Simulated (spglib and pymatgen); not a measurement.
**ZrNiSb: a form to analyse**

Space group Pnma (No. 62); a = 6.7634 Å, b = 4.1492 Å, c = 7.6134 Å, α = β = γ = 90.00°

```tsv
atom	site	symmetry	x	y	z
Zr	4c	.m.	0.4994	0.2500	0.3069
Ni	4c	.m.	0.1813	0.2500	0.5896
Sb	4c	.m.	0.2056	0.7500	0.4080
```

Problem. List the strongest reflections for Ag Kα radiation (λ = 0.560885 Å).

Solution. Simulated powder pattern, Ag Kα, λ = 0.560885 Å (kinematic, ideal powder, no thermal factors, no anomalous dispersion; the 30 strongest lines at most, above 1 %, up to 2θ = 30°):

```
2θ (°)  d (Å)  I/Imax (%)    hkl
------  -----  ----------  -----
9.51    3.382         5.6  (200)
9.70    3.317          11  (102)
10.03   3.208          15  (111)
12.43   2.591          55  (112)
12.74   2.528          32  (202)
12.99   2.479         100  (211)
13.56   2.376         8.6  (103)
14.89   2.165          66  (013)
14.91   2.162          33  (301)
15.54   2.075          44  (020)
16.95   1.903         5.3  (004)
17.70   1.823          15  (213)
18.37   1.757         8.5  (312)
19.09   1.691         5.8  (400)
19.16   1.685         6.7  (303)
19.47   1.659         7.0  (204)
20.14   1.604          18  (222)
20.68   1.563         5.3  (123)
21.60   1.497          22  (321)
21.76   1.486         9.4  (105)
23.58   1.372          28  (314)
24.71   1.311         5.4  (420)
24.76   1.308         6.1  (323)
25.00   1.296         6.5  (224)
25.38   1.277         7.0  (132)
25.67   1.262          14  (231)
26.61   1.218          21  (512)
26.70   1.214          11  (033)
26.85   1.208         9.6  (125)
27.31   1.188         7.3  (206)
```

The structure is the DFT-relaxed one (GGA, GGA+U or r2SCAN) of Materials Project entry mp-20697. By spglib and pymatgen, symprec 0.01 Å.
